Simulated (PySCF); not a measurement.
Bonds broken one at a time in the series silaethenyl-X. All species are isolated molecules in the gas phase. One relaxed conformer stands for each flexible species; it need not be the lowest. Strings in code marks are SMILES.

The four lowest singlet excitations (Tamm–Dancoff). Computed with ωB97X-D3(BJ)/def2-TZVP // PBE0-D3(BJ)/def2-TZVP run with PySCF. Excitations are Tamm–Dancoff values on a coarser integration grid. The basis has no diffuse functions, so Rydberg states are missing or too high.

| state | energy (eV) | wavelength (nm) | oscillator strength |
|---|---|---|---|
| S1 | 5.30 | 234 | 0.015 |
| S2 | 5.55 | 223 | 0.336 |
| S3 | 6.55 | 189 | 0.045 |
| S4 | 6.80 | 182 | 0.003 |

Name which member gives these states.
A) `C=[SiH]O` (C–Si–O–H torsion 0°)
B) `C=C[SiH]=C` (C–C–Si–C torsion 15°)
C) `C=[SiH]Br`
D) `C=[SiH]Cl`

C, `C=[SiH]Br`
